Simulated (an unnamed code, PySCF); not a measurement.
The pair A = PH3 (SMILES P) (first 4 atoms), B = CH2O2 (SMILES O=CO); geometry from B3LYP-D3(BJ)/def2-TZVP.
(charge 0, multiplicity 1):
```xyz
9

P      0.113    -0.097     0.656
H      0.190    -1.508     0.673
H     -1.296    -0.044     0.573
H      0.338     0.037    -0.736
O     -0.753    -0.766     3.735
C     -0.045    -0.005     4.339
O      0.828     0.844     3.794
H     -0.028     0.087     5.434
H      0.791     0.739     2.817
```

Correlated levels freeze the cores. CBS(a, b) extrapolates the correlation energy as X⁻³ and adds the Hartree–Fock energy of set b. MP2 and its Hartree–Fock in aug-cc-pV(T+d)Z are density fitted.

Codes used: the unnamed code with Gaussian orbitals; PySCF for the dispersion terms.

The monomers are drawn apart, rigid, along the line of their centres of mass. Counterpoise-corrected interaction energies (kcal/mol):

| level | R = 4.288 Å | R = 5.254 Å |
|---|---|---|
| PBE/def2-TZVPPD | -2.2203 | -0.8194 |
| PBE-D3(BJ)/def2-TZVPPD | -2.7536 | -1.0068 |
| wB97M-V/def2-TZVPPD | -2.3875 | -0.8923 |
| MP2/CBS(aug-cc-pV(D+d)Z, aug-cc-pV(T+d)Z) + ΔCCSD(T)/aug-cc-pV(D+d)Z | -2.3695 | -0.8796 |

### Question
R is the distance of the centres of mass. Find the local exponent m of E ∝ R⁻ᵐ between the two points.

### Answer

m = ln(E₁/E₂)/ln(R₂/R₁): PBE/def2-TZVPPD 4.9; PBE-D3(BJ)/def2-TZVPPD 5.0; wB97M-V/def2-TZVPPD 4.8; MP2/CBS(aug-cc-pV(D+d)Z, aug-cc-pV(T+d)Z) + ΔCCSD(T)/aug-cc-pV(D+d)Z 4.9. For scale, two fixed dipoles give m = 3, dipole and quadrupole 4, quadrupoles 5, and dispersion or dipole-induced dipole 6 at long range; at these distances several terms mix, and what is left of overlap and damping shifts m, so it need not match one of them.
